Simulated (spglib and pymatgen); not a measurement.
Space group Pnma (No. 62); a = 5.7288 Å, b = 5.0493 Å, c = 8.0980 Å, α = 90.00°, β = 90.00°, γ = 90.00°

```
atom  site  symmetry       x       y       z
----  ----  --------  ------  ------  ------
Nd      4c       .m.  0.2419  0.7500  0.0849
B       4c       .m.  0.4165  0.2500  0.2377
O       8d         1  0.4122  0.0155  0.3237
O       4c       .m.  0.4008  0.2500  0.0692
```

The cell is strained by -2 % along [100]; perpendicular directions and fractional coordinates are kept.

**Question.** Which space group has the crystal after this change?

**Answer.** Orthorhombic, point group mmm (order 8, from 8), Pearson symbol oP20. Sites in one of the equivalent settings:

Space group Pnma (No. 62); a = 5.6142 Å, b = 5.0493 Å, c = 8.0980 Å, α = 90.00°, β = 90.00°, γ = 90.00°

```json
[
 {"atom": "Nd", "site": "4c", "symmetry": ".m.", "x": "0.2419", "y": "0.7500", "z": "0.0849"},
 {"atom": "B", "site": "4c", "symmetry": ".m.", "x": "0.4165", "y": "0.2500", "z": "0.2377"},
 {"atom": "O", "site": "8d", "symmetry": "1", "x": "0.4122", "y": "0.0155", "z": "0.3237"},
 {"atom": "O", "site": "4c", "symmetry": ".m.", "x": "0.4008", "y": "0.2500", "z": "0.0692"}
]
```

The structure is the DFT-relaxed one (GGA, GGA+U or r2SCAN) of Materials Project entry mp-7238. By spglib and pymatgen, symprec 0.01 Å.
